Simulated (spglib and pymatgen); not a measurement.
Te4Mo3 in R-3

Space group R-3, hexagonal axes (No. 148); a = b = 10.3584 Å, c = 11.9471 Å, α = β = 90.00°, γ = 120.00°

```
atom  site  symmetry       x       y       z
----  ----  --------  ------  ------  ------
Te      6c        3.  0.0000  0.0000  0.2841
Te     18f         1  0.0295  0.3249  0.0869
Mo     18f         1  0.1557  0.1419  0.0949
```

**Question.** Generate every atomic position in the conventional cell.

**Answer.** 42 atoms, in fractional coordinates:

```json
[
 {"atom": "Te", "x": "0.0000", "y": "0.0000", "z": "0.2841"},
 {"atom": "Te", "x": "0.0000", "y": "0.0000", "z": "0.7159"},
 {"atom": "Te", "x": "0.3333", "y": "0.6667", "z": "0.3826"},
 {"atom": "Te", "x": "0.3333", "y": "0.6667", "z": "0.9508"},
 {"atom": "Te", "x": "0.6667", "y": "0.3333", "z": "0.0492"},
 {"atom": "Te", "x": "0.6667", "y": "0.3333", "z": "0.6174"},
 {"atom": "Te", "x": "0.0084", "y": "0.3713", "z": "0.7536"},
 {"atom": "Te", "x": "0.0295", "y": "0.3249", "z": "0.0869"},
 {"atom": "Te", "x": "0.0379", "y": "0.6962", "z": "0.5798"},
 {"atom": "Te", "x": "0.2954", "y": "0.9705", "z": "0.0869"},
 {"atom": "Te", "x": "0.3038", "y": "0.3418", "z": "0.5798"},
 {"atom": "Te", "x": "0.3249", "y": "0.2954", "z": "0.9131"},
 {"atom": "Te", "x": "0.3418", "y": "0.0379", "z": "0.4202"},
 {"atom": "Te", "x": "0.3628", "y": "0.9916", "z": "0.7536"},
 {"atom": "Te", "x": "0.3713", "y": "0.3628", "z": "0.2464"},
 {"atom": "Te", "x": "0.6287", "y": "0.6372", "z": "0.7536"},
 {"atom": "Te", "x": "0.6372", "y": "0.0084", "z": "0.2464"},
 {"atom": "Te", "x": "0.6582", "y": "0.9621", "z": "0.5798"},
 {"atom": "Te", "x": "0.6751", "y": "0.7046", "z": "0.0869"},
 {"atom": "Te", "x": "0.6962", "y": "0.6582", "z": "0.4202"},
 {"atom": "Te", "x": "0.7046", "y": "0.0295", "z": "0.9131"},
 {"atom": "Te", "x": "0.9621", "y": "0.3038", "z": "0.4202"},
 {"atom": "Te", "x": "0.9705", "y": "0.6751", "z": "0.9131"},
 {"atom": "Te", "x": "0.9916", "y": "0.6287", "z": "0.2464"},
 {"atom": "Mo", "x": "0.0138", "y": "0.1557", "z": "0.9051"},
 {"atom": "Mo", "x": "0.1419", "y": "0.9862", "z": "0.9051"},
 {"atom": "Mo", "x": "0.1557", "y": "0.1419", "z": "0.0949"},
 {"atom": "Mo", "x": "0.1776", "y": "0.5248", "z": "0.5718"},
 {"atom": "Mo", "x": "0.1914", "y": "0.6805", "z": "0.7616"},
 {"atom": "Mo", "x": "0.3195", "y": "0.5110", "z": "0.7616"},
 {"atom": "Mo", "x": "0.3471", "y": "0.8224", "z": "0.5718"},
 {"atom": "Mo", "x": "0.4752", "y": "0.6529", "z": "0.5718"},
 {"atom": "Mo", "x": "0.4890", "y": "0.8086", "z": "0.7616"},
 {"atom": "Mo", "x": "0.5110", "y": "0.1914", "z": "0.2384"},
 {"atom": "Mo", "x": "0.5248", "y": "0.3471", "z": "0.4282"},
 {"atom": "Mo", "x": "0.6529", "y": "0.1776", "z": "0.4282"},
 {"atom": "Mo", "x": "0.6805", "y": "0.4890", "z": "0.2384"},
 {"atom": "Mo", "x": "0.8086", "y": "0.3195", "z": "0.2384"},
 {"atom": "Mo", "x": "0.8224", "y": "0.4752", "z": "0.4282"},
 {"atom": "Mo", "x": "0.8443", "y": "0.8581", "z": "0.9051"},
 {"atom": "Mo", "x": "0.8581", "y": "0.0138", "z": "0.0949"},
 {"atom": "Mo", "x": "0.9862", "y": "0.8443", "z": "0.0949"}
]
```

Structure: Materials Project mp-8601, relaxed with DFT. (spglib and pymatgen; tolerance 0.01 Å.)
